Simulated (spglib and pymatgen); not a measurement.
Space group Pnma (No. 62); a = 9.3585 Å, b = 4.5387 Å, c = 18.1263 Å, α = β = γ = 90.00°

```tsv
atom	site	symmetry	x	y	z
Ba	4c	.m.	0.2604	0.2500	0.4598
Ba	4c	.m.	0.0781	0.7500	0.2151
Cd	4c	.m.	0.3757	0.2500	0.1331
Se	4c	.m.	0.0136	0.7500	0.4038
Se	4c	.m.	0.1186	0.2500	0.0724
Se	4c	.m.	0.3144	0.2500	0.2764
```

Question: With the formal charges Ba +2, Cd +2, Se -2, give the electrostatic site potentials and the Ewald energy per formula unit.

Answer: Ewald energy -94.39 eV per Ba2CdSe3 (-9107 kJ/mol). Potentials: Ba (4c at 0.260, 0.250, 0.460) -15.78 V, Ba (4c at 0.078, 0.750, 0.215) -14.22 V, Cd (4c) -16.79 V, Se (4c at 0.014, 0.750, 0.404) 16.54 V, Se (4c at 0.119, 0.250, 0.072) 15.03 V, Se (4c at 0.314, 0.250, 0.276) 16.02 V (zero of potential: the cell average). This is the point-charge term alone, without repulsion, polarisation or covalency.

Structure: Materials Project mp-16870, relaxed with DFT. By spglib and pymatgen, symprec 0.01 Å.
